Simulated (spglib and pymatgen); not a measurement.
## Yb3Ni7B2: one structure

A powder of Yb3Ni7B2 is hexagonal.

Simulated powder pattern, Cu Kα, λ = 1.54184 Å (kinematic, ideal powder, no thermal factors, no anomalous dispersion; the 18 strongest lines at most, above 1 %, up to 2θ = 90°):

| 2θ (°) | I/Imax (%) |
|---|---|
| 20.46 | 12 |
| 21.43 | 20 |
| 32.85 | 19 |
| 35.84 | 49 |
| 38.14 | 20 |
| 38.22 | 100 |
| 41.62 | 22 |
| 42.14 | 65 |
| 44.45 | 82 |
| 63.45 | 10.0 |
| 64.41 | 9.2 |
| 65.98 | 41 |
| 70.41 | 20 |
| 75.07 | 24 |
| 75.96 | 23 |
| 81.79 | 7.2 |
| 86.08 | 8.9 |
| 88.38 | 19 |

### Question
What lattice and cell parameters give these lines?

### Answer
Centring P, a = b = 5.0112 Å, c = 14.0189 Å, α = β = 90.00°, γ = 120.00°. Lines: 20.46° (1 0 -1 0), 21.43° (1 0 -1 1), 32.85° (1 0 -1 4), 35.84° (1 1 -2 0), 38.14° (1 1 -2 2), 38.22° (1 0 -1 5), 41.62° (2 0 -2 0), 42.14° (2 0 -2 1), 44.45° (1 1 -2 4), 63.45° (1 0 -1 9), 64.41° (3 0 -3 0), 65.98° (2 1 -3 5), 70.41° (3 0 -3 4), 75.07° (2 0 -2 9), 75.96° (2 2 -4 0), 81.79° (2 0 -2 10), 86.08° (2 1 -3 9), 88.38° (3 1 -4 5). The structure behind the pattern has space group P6₃/mmc (No. 194); the lines alone need not fix it.

Coordinates from mp-570788 of the Materials Project (computed, not measured). Analysis: spglib and pymatgen, 0.01 Å.
